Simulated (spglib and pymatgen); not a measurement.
Space group P4₂/mnm (No. 136); a = b = 7.2265 Å, c = 3.8476 Å, α = β = γ = 90.00°

```
atom  site  symmetry       x       y       z
----  ----  --------  ------  ------  ------
Yb      2b      m.mm  0.0000  0.0000  0.5000
Fe      8i       m..  0.0919  0.3586  0.0000
Ge      4g      m.2m  0.2845  0.2845  0.5000
```

The cell is strained by +3 % along [100]; perpendicular directions and fractional coordinates are kept.

Q: Give the symmetry of the changed crystal and its independent sites.

A: Orthorhombic, point group mmm (order 8, from 16), Pearson symbol oP14. Geometry alone; nothing is said of energy. Sites in one of the equivalent settings:

Space group Pnnm (No. 58); a = 7.2265 Å, b = 7.4433 Å, c = 3.8476 Å, α = β = γ = 90.00°

| atom | site | symmetry | x | y | z |
|---|---|---|---|---|---|
| Yb | 2b | ..2/m | 0.0000 | 0.0000 | 0.5000 |
| Fe | 4g | ..m | 0.3586 | 0.0919 | 0.0000 |
| Fe | 4g | ..m | 0.0919 | 0.3586 | 0.0000 |
| Ge | 4g | ..m | 0.2845 | 0.2845 | 0.5000 |

The structure is the DFT-relaxed one (GGA, GGA+U or r2SCAN) of Materials Project entry mp-613612. Worked out with spglib and pymatgen to 0.01 Å.
